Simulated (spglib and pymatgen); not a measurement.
Space group C2/c (No. 15); a = 6.022 Å, b = 11.290 Å, c = 12.619 Å, α = γ = 90.00°, β = 92.28°

```json
[
 {"atom": "Sr", "site": "8f", "symmetry": "1", "x": "0.2566", "y": "0.2013", "z": "0.1405"},
 {"atom": "Sr", "site": "8f", "symmetry": "1", "x": "0.2694", "y": "0.1159", "z": "0.5765"},
 {"atom": "Ta", "site": "8f", "symmetry": "1", "x": "0.2343", "y": "0.0019", "z": "0.3363"},
 {"atom": "N", "site": "4e", "symmetry": "2", "x": "0.0000", "y": "0.5016", "z": "0.2500"},
 {"atom": "N", "site": "4e", "symmetry": "2", "x": "0.0000", "y": "0.0830", "z": "0.7500"},
 {"atom": "N", "site": "8f", "symmetry": "1", "x": "0.1698", "y": "0.1627", "z": "0.3747"},
 {"atom": "N", "site": "8f", "symmetry": "1", "x": "0.2108", "y": "0.4066", "z": "0.0412"}
]
```

### Question
Expand the sites to the full conventional cell.

### Answer
48 atoms, in fractional coordinates:

```csv
atom,x,y,z
Sr,0.2434,0.2987,0.8595
Sr,0.2434,0.7013,0.3595
Sr,0.2566,0.2013,0.1405
Sr,0.2566,0.7987,0.6405
Sr,0.7434,0.2013,0.3595
Sr,0.7434,0.7987,0.8595
Sr,0.7566,0.2987,0.6405
Sr,0.7566,0.7013,0.1405
Sr,0.2306,0.3841,0.4235
Sr,0.2306,0.6159,0.9235
Sr,0.2694,0.1159,0.5765
Sr,0.2694,0.8841,0.0765
Sr,0.7306,0.1159,0.9235
Sr,0.7306,0.8841,0.4235
Sr,0.7694,0.3841,0.0765
Sr,0.7694,0.6159,0.5765
Ta,0.2343,0.0019,0.3363
Ta,0.2343,0.9981,0.8363
Ta,0.2657,0.4981,0.6637
Ta,0.2657,0.5019,0.1637
Ta,0.7343,0.4981,0.8363
Ta,0.7343,0.5019,0.3363
Ta,0.7657,0.0019,0.1637
Ta,0.7657,0.9981,0.6637
N,0.0000,0.4984,0.7500
N,0.0000,0.5016,0.2500
N,0.5000,0.0016,0.2500
N,0.5000,0.9984,0.7500
N,0.0000,0.0830,0.7500
N,0.0000,0.9170,0.2500
N,0.5000,0.4170,0.2500
N,0.5000,0.5830,0.7500
N,0.1698,0.1627,0.3747
N,0.1698,0.8373,0.8747
N,0.3302,0.3373,0.6253
N,0.3302,0.6627,0.1253
N,0.6698,0.3373,0.8747
N,0.6698,0.6627,0.3747
N,0.8302,0.1627,0.1253
N,0.8302,0.8373,0.6253
N,0.2108,0.4066,0.0412
N,0.2108,0.5934,0.5412
N,0.2892,0.0934,0.9588
N,0.2892,0.9066,0.4588
N,0.7108,0.0934,0.5412
N,0.7108,0.9066,0.0412
N,0.7892,0.4066,0.4588
N,0.7892,0.5934,0.9588
```

Structure: Materials Project mp-17518, relaxed with DFT. (spglib and pymatgen; tolerance 0.01 Å.)
